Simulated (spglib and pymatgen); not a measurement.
## NdSm3: a form to analyse

Space group P6₃/mmc (No. 194); a = b = 7.4303 Å, c = 5.8188 Å, α = β = 90.00°, γ = 120.00°

```tsv
atom	site	symmetry	x	y	z
Nd	2d	-6m2	0.6667	0.3333	0.2500
Sm	6h	mm2	0.1666	0.3333	0.2500
```

**Question.** Compute the powder pattern for Co Kα radiation (λ = 1.79026 Å).

**Answer.** Simulated powder pattern, Co Kα, λ = 1.79026 Å (kinematic, ideal powder, no thermal factors, no anomalous dispersion; the 30 strongest lines at most, above 1 %, up to 2θ = 90°):

```
2θ (°)  I/Imax (%)         hkl
------  ----------  ----------
32.31           24  (2 0 -2 0)
35.84           24      (0002)
37.07          100  (2 0 -2 1)
49.01           15  (2 0 -2 2)
57.62           19  (2 2 -4 0)
65.21           20  (2 0 -2 3)
67.62          3.0  (4 0 -4 0)
69.74           22  (2 2 -4 2)
70.52           16  (4 0 -4 1)
75.95          2.9      (0004)
78.96          4.0  (4 0 -4 2)
84.96          3.4  (2 0 -2 4)
```

Coordinates from mp-1186333 of the Materials Project (computed, not measured). Worked out with spglib and pymatgen to 0.01 Å.
